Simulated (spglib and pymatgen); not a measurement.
Mg2B2AsIr5 in P4/mbm

Space group P4/mbm (No. 127); a = b = 9.4884 Å, c = 2.9891 Å, α = β = γ = 90.00°

| atom | site | symmetry | x | y | z |
|---|---|---|---|---|---|
| Mg | 4g | m.2m | 0.3247 | 0.1753 | 0.0000 |
| B | 4g | m.2m | 0.1243 | 0.3757 | 0.0000 |
| As | 2a | 4/m.. | 0.0000 | 0.0000 | 0.0000 |
| Ir | 2c | m.mm | 0.0000 | 0.5000 | 0.5000 |
| Ir | 8j | m.. | 0.0726 | 0.2162 | 0.5000 |

All Mg atoms are moved by 0.15 Å along [110], the rest is kept.

**Question.** What space group results, and how do the sites split?

**Answer.** Orthorhombic, point group mm2 (order 4, from 16), Pearson symbol oS40. (No energy is implied.) Sites in one of the equivalent settings:

Space group Amm2 (No. 38); a = 2.989 Å, b = c = 13.419 Å, α = β = γ = 90.00°

| atom | site | symmetry | x | y | z |
|---|---|---|---|---|---|
| Mg | 2a | mm2 | 0.0000 | 0.0000 | 0.3358 |
| Mg | 2a | mm2 | 0.0000 | 0.0000 | 0.6865 |
| Mg | 4d | m.. | 0.0000 | 0.1753 | 0.0112 |
| B | 2a | mm2 | 0.0000 | 0.0000 | 0.1243 |
| B | 2a | mm2 | 0.0000 | 0.0000 | 0.8757 |
| B | 4d | m.. | 0.0000 | 0.3757 | 0.0000 |
| As | 4d | m.. | 0.0000 | 0.2500 | 0.2500 |
| Ir | 2b | mm2 | 0.5000 | 0.5000 | 0.5000 |
| Ir | 2b | mm2 | 0.5000 | 0.0000 | 0.5000 |
| Ir | 4e | m.. | 0.5000 | 0.1782 | 0.3944 |
| Ir | 4e | m.. | 0.5000 | 0.3218 | 0.1056 |
| Ir | 4e | m.. | 0.5000 | 0.3944 | 0.3218 |
| Ir | 4e | m.. | 0.5000 | 0.1056 | 0.1782 |

Structure: Materials Project mp-1105793, relaxed with DFT. By spglib and pymatgen, symprec 0.01 Å.
